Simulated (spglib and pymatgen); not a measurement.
**LaGe2Rh: one structure**

```yaml
crystal:
  lattice:
    - [2.20294, -8.63893, 0.00000]
    - [2.20294, 8.63893, 0.00000]
    - [0.00000, 0.00000, 4.34881]
  atoms:
    - { symbol: La, position: [0.89096, 0.10904, 0.75000] }
    - { symbol: La, position: [0.10904, 0.89096, 0.25000] }
    - { symbol: Ge, position: [0.54150, 0.45850, 0.75000] }
    - { symbol: Ge, position: [0.45850, 0.54150, 0.25000] }
    - { symbol: Ge, position: [0.25011, 0.74989, 0.75000] }
    - { symbol: Ge, position: [0.74989, 0.25011, 0.25000] }
    - { symbol: Rh, position: [0.68095, 0.31905, 0.75000] }
    - { symbol: Rh, position: [0.31905, 0.68095, 0.25000] }
```

Give the reciprocal lattice vectors (with 2π) and the volume of the Brillouin zone.

rows in 1/Å:
```
 1.4261  -0.3637   0.0000
 1.4261   0.3637   0.0000
 0.0000   0.0000   1.4448
```

Zone volume 1.499 Å⁻³.

How many irreducible k-points remain of a Γ-centred 10×10×10 mesh, with time reversal?

186 of 1000.

Structure: Materials Project mp-1079894, relaxed with DFT. Worked out with spglib and pymatgen to 0.01 Å.
